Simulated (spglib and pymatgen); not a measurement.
Simulated powder pattern, Fe Kα, λ = 1.93735 Å (kinematic, ideal powder, no thermal factors, no anomalous dispersion; the 14 strongest lines at most, above 1 %, up to 2θ = 90°):

```json
[
 {"2θ (°)": "16.06", "I/Imax (%)": "4.9"},
 {"2θ (°)": "20.41", "I/Imax (%)": "14"},
 {"2θ (°)": "25.09", "I/Imax (%)": "5.7"},
 {"2θ (°)": "36.50", "I/Imax (%)": "100"},
 {"2θ (°)": "38.00", "I/Imax (%)": "20"},
 {"2θ (°)": "38.86", "I/Imax (%)": "18"},
 {"2θ (°)": "49.56", "I/Imax (%)": "8.4"},
 {"2θ (°)": "55.49", "I/Imax (%)": "19"},
 {"2θ (°)": "64.11", "I/Imax (%)": "11"},
 {"2θ (°)": "64.70", "I/Imax (%)": "11"},
 {"2θ (°)": "67.68", "I/Imax (%)": "18"},
 {"2θ (°)": "68.83", "I/Imax (%)": "17"},
 {"2θ (°)": "77.57", "I/Imax (%)": "10"},
 {"2θ (°)": "84.19", "I/Imax (%)": "8.3"}
]
```

### Question
Pick the candidate that matches the pattern.
A. SrBiIO2, Cmcm (No. 63), a = 5.9501 Å, b = 13.8672 Å, c = 5.8233 Å, α = β = γ = 90.00°
B. ErBi2IO4, P4/mmm (No. 123), a = b = 3.9336 Å, c = 9.7091 Å, α = β = γ = 90.00°
C. NdBi2IO4, P4/mmm (No. 123), a = b = 4.0130 Å, c = 9.7581 Å, α = β = γ = 90.00°
D. BiPbIO2, I4mm (No. 107), a = b = 4.0735 Å, c = 13.8833 Å, α = β = γ = 90.00°

### Answer
A, SrBiIO2, Cmcm (No. 63), a = 5.9501 Å, b = 13.8672 Å, c = 5.8233 Å, α = β = γ = 90.00°

Other candidates: ErBi2IO4, DFT-relaxed, Materials Project mp-551250; BiPbIO2, DFT-relaxed, Materials Project mp-1227389; NdBi2IO4, DFT-relaxed, Materials Project mp-549333.

The structure is the DFT-relaxed one (GGA, GGA+U or r2SCAN) of Materials Project entry mp-552547. (spglib and pymatgen; tolerance 0.01 Å.)
